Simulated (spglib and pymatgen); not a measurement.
```cif
data_Co8Cu96La8
_chemical_formula_sum 'La8 Co8 Cu96'
_space_group_name_H-M_alt 'Fm-3c'
_space_group_IT_number 226
_space_group_name_Hall '-F 4a 2 3'
_cell_length_a 11.52974
_cell_length_b 11.52974
_cell_length_c 11.52974
_cell_angle_alpha 90.000
_cell_angle_beta 90.000
_cell_angle_gamma 90.000
loop_
_atom_site_label
_atom_site_type_symbol
_atom_site_symmetry_multiplicity
_atom_site_Wyckoff_symbol
_atom_site_fract_x
_atom_site_fract_y
_atom_site_fract_z
_atom_site_occupancy
La1 La 8 a 0.25000 0.25000 0.25000 1
Co1 Co 8 b 0.00000 0.00000 0.00000 1
Cu1 Cu 96 i 0.00000 0.11695 0.17910 1
```

Do the factor-group analysis of the Γ-point phonons.

Point group m-3m, 28 atoms in the primitive cell, 84 modes. Γ = 2A1g + 2A2g + 4Eg + 5T1g + 4T2g + A1u + A2u + 2Eu + 7T1u + 6T2u. Acoustic: T1u. IR active: 6T1u. Raman active: 2A1g + 4Eg + 4T2g. Silent: 2A2g + 5T1g + A1u + A2u + 2Eu + 6T2u. (Labels as in phonopy's character tables, standard setting.)

Coordinates from mp-13486 of the Materials Project (computed, not measured). Worked out with spglib and pymatgen to 0.01 Å.
